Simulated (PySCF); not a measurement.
Gas-phase reaction: SiI₄ + HF + 2 H = 2 I₂ + SiH₃F

Computed with PySCF (xtb for GFN2) and rigid-rotor harmonic-oscillator thermochemistry at 1 bar. † marks an energy on the PBE0/def2-TZVP geometry and frequencies; other levels use their own. MP2 freezes the core. Open shells (unrestricted): H (multiplicity 2); the rest are closed-shell singlets. GFN2 has no spin-polarisation term. I: scalar-relativistic def2 core potential, no spin-orbit coupling. MP2 isn't extrapolated to the basis-set limit.

```csv
level,"ΔH°(298 K), kJ"
BLYP/def2-TZVP†,[?]
GFN2-xTB,-574
HF/def2-TZVP†,-235
M06-2X/def2-TZVP†,[?]
MP2/def2-SVP†,-197
MP2/def2-TZVPP†,-179
PBE0/def2-QZVP†,[?]
PBE0/def2-SVP†,-239
PBE0/def2-TZVP,[?]
LDA/def2-TZVP†,-265
```

Q: Some entries are withheld; supply them.

A: 
- BLYP/def2-TZVP†, ΔH°(298 K), kJ: -338
- M06-2X/def2-TZVP†, ΔH°(298 K), kJ: -265
- PBE0/def2-QZVP†, ΔH°(298 K), kJ: -252
- PBE0/def2-TZVP, ΔH°(298 K), kJ: -249
